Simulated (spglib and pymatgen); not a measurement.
## TiCu₄ structure problem

The cell below is in an arbitrary setting: basis, origin, orientation and order of atoms are not standard.

```yaml
crystal:
  lattice:
    - [0.00000, 4.29939, 0.00000]
    - [0.00000, 0.00000, 12.83888]
    - [4.46834, 0.00000, 12.83888]
  atoms:
    - { symbol: Cu, position: [0.29247, 0.87084, 0.19322] }
    - { symbol: Cu, position: [0.29247, 0.85639, 0.70933] }
    - { symbol: Cu, position: [0.79247, 0.11603, 0.54551] }
    - { symbol: Cu, position: [0.79247, 0.94251, 0.02435] }
    - { symbol: Cu, position: [0.29247, 0.68287, 0.18817] }
    - { symbol: Cu, position: [0.29247, 0.47337, 0.68817] }
    - { symbol: Cu, position: [0.29247, 0.27530, 0.69322] }
    - { symbol: Cu, position: [0.79247, 0.52360, 0.04046] }
    - { symbol: Cu, position: [0.29247, 0.06370, 0.70529] }
    - { symbol: Cu, position: [0.79247, 0.92806, 0.54046] }
    - { symbol: Cu, position: [0.29247, 0.05830, 0.20529] }
    - { symbol: Cu, position: [0.79247, 0.73520, 0.02839] }
    - { symbol: Cu, position: [0.79247, 0.32553, 0.04551] }
    - { symbol: Cu, position: [0.79247, 0.74060, 0.52839] }
    - { symbol: Cu, position: [0.29247, 0.25753, 0.20933] }
    - { symbol: Cu, position: [0.79247, 0.54137, 0.52435] }
    - { symbol: Ti, position: [0.79247, 0.14573, 0.02353] }
    - { symbol: Ti, position: [0.29247, 0.45911, 0.21015] }
    - { symbol: Ti, position: [0.79247, 0.33979, 0.52353] }
    - { symbol: Ti, position: [0.29247, 0.65317, 0.71015] }
```

### Question
Reduce this cell to its standard setting and name the space group.

### Answer
Orthorhombic, point group mmm, Pearson symbol oP20; the primitive cell holds 20 atoms. Sites, in one of the equivalent choices of origin:

Space group Pnma (No. 62); a = 4.4683 Å, b = 4.2994 Å, c = 12.8389 Å, α = β = γ = 90.00°

```csv
atom,site,symmetry,x,y,z
Ti,4c,.m.,0.1567,0.2500,0.5970
Cu,4c,.m.,0.1616,0.2500,0.0027
Cu,4c,.m.,0.1575,0.2500,0.7994
Cu,4c,.m.,0.1787,0.2500,0.3953
Cu,4c,.m.,0.1736,0.2500,0.2022
```

The structure is the DFT-relaxed one (GGA, GGA+U or r2SCAN) of Materials Project entry mp-1188441. Worked out with spglib and pymatgen to 0.01 Å.
